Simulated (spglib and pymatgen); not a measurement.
An unreduced description of a crystal follows.

```yaml
crystal:
  lattice:
    - [2.56556, 2.66299, 1.62838]
    - [0.44789, -0.75524, 5.54215]
    - [7.25214, 3.08252, -1.42881]
  atoms:
    - { symbol: Gd, position: [0.57991, 0.57775, 0.50420] }
    - { symbol: P, position: [0.95234, 0.95018, 0.13177] }
    - { symbol: P, position: [0.20748, 0.20532, 0.87663] }
    - { symbol: Ru, position: [0.32991, 0.82775, 0.25420] }
    - { symbol: Ru, position: [0.82991, 0.32775, 0.75420] }
```

**Question.** Find the space group, the conventional cell and the occupied Wyckoff positions.

**Answer.** Tetragonal, point group 4/mmm, Pearson symbol tI10; the primitive cell holds 5 atoms. Sites, in one of the equivalent choices of origin:

Space group I4/mmm (No. 139); a = b = 4.0404 Å, c = 9.6590 Å, α = β = γ = 90.00°

```
atom  site  symmetry       x       y       z
----  ----  --------  ------  ------  ------
Gd      2a     4/mmm  0.0000  0.0000  0.0000
P       4e       4mm  0.0000  0.0000  0.3724
Ru      4d      -4m2  0.0000  0.5000  0.2500
```

Structure: Materials Project mp-672215, relaxed with DFT. Analysis: spglib and pymatgen, 0.01 Å.
